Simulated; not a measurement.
Density of states of Na₂Ca₃Al₂F₁₄ (P1, 42 atoms in the cell).

```
CELL_PARAMETERS angstrom
     -5.12850     5.12850     5.12850
      5.12850    -5.12850     5.12850
      5.12850     5.12850    -5.12850
ATOMIC_POSITIONS crystal
  Ca 0.25861 0.72705 0.46634
  Ca 0.74728 0.78071 0.03560
  Ca 0.47526 0.25369 0.72059
  Ca 0.02914 0.74393 0.77960
  Ca 0.72919 0.46839 0.24626
  Ca 0.78912 0.03603 0.74951
  Al 0.50055 0.48722 0.49811
  Al 0.49041 0.99949 0.99568
  Al 0.00381 0.49184 0.99778
  Al 0.00339 0.00447 0.50392
  Na 0.16608 0.16540 0.17090
  Na 0.50738 0.00033 0.32936
  Na 0.32987 0.49974 0.00345
  Na 0.99715 0.33044 0.50397
  F  0.43018 0.25494 0.44380
  F  0.30200 0.97834 0.05018
  F  0.05880 0.51743 0.83799
  F  0.18250 0.23651 0.66641
  F  0.45745 0.43960 0.26865
  F  0.06151 0.31793 0.99311
  F  0.83482 0.07499 0.51653
  F  0.67812 0.18827 0.24431
  F  0.25558 0.44730 0.41921
  F  0.98056 0.05400 0.31927
  F  0.51767 0.83057 0.07509
  F  0.23564 0.66639 0.19420
  F  0.55396 0.55505 0.73162
  F  0.32787 0.82146 0.77405
  F  0.95827 0.68635 0.99906
  F  0.17870 0.94754 0.50071
  F  0.73139 0.54579 0.55017
  F  0.76742 0.33137 0.81678
  F  0.99439 0.95002 0.67071
  F  0.49247 0.17298 0.94740
  F  0.54140 0.72224 0.54601
  F  0.81894 0.78166 0.32464
  F  0.67302 0.99902 0.94296
  F  0.94173 0.49602 0.17098
  F  0.92488 0.91856 0.92964
  F  0.50002 0.00281 0.57670
  F  0.58036 0.50290 0.99009
  F  0.99313 0.57125 0.49861
```

Method: PBEsol, default PAW files made with PBE (plane waves).

SCF settings: kpoints.mp_grid.grid = 2 2 2; hamiltonian.xc = pbesol; hamiltonian.pseudopotentials = {kind: paw} (the program's default PAW files); scf.occupations.method = cold; scf.occupations.width = 0.01 Ry. Keys of the DOS step: output.dos.nscf_kmesh.grid = 3 3 3; output.dos.method = {smearing: {sigma: 0.1}} eV.

The starting cell comes from a database of published, mostly measured structures (it also holds non-ambient and calculated ones), without a prior relaxation at this level. Its atoms were displaced at random from the sites of space group no. 199.

Total DOS (both spins), as means of the tabulated values in each energy bin; the zero is the program's Fermi level or highest filled level, and the curve is cut to this window:

```csv
E (eV),states/eV/cell
-7.88,16.7
-7.62,1.41
-7.38,0.00
-7.12,5.71
-6.88,35.0
-6.62,44.4
-6.38,23.5
-6.12,36.0
-5.88,36.4
-5.62,37.7
-5.38,35.2
-5.12,37.8
-4.88,55.5
-4.62,68.6
-4.38,71.0
-4.12,58.6
-3.88,60.3
-3.62,32.8
-3.38,1.46
-3.12,0.00
-2.88,0.00
-2.62,0.00
-2.38,0.00
-2.12,0.00
-1.88,0.00
-1.62,0.00
-1.38,0.00
-1.12,0.00
-0.88,0.00
-0.62,0.00
-0.38,0.00
-0.12,0.00
0.12,0.00
0.38,0.00
0.62,0.00
0.88,0.00
1.12,0.00
1.38,0.00
1.62,0.00
1.88,0.00
2.12,0.00
2.38,0.00
2.62,0.00
2.88,0.00
3.12,0.01
3.38,0.27
3.62,0.15
3.88,3.28
4.12,0.48
4.38,2.19
4.62,3.54
4.88,4.64
5.12,11.8
5.38,26.8
5.62,34.6
5.88,41.1
```

The gap on the SCF mesh is 6.94 eV.

Keys are those of the program.
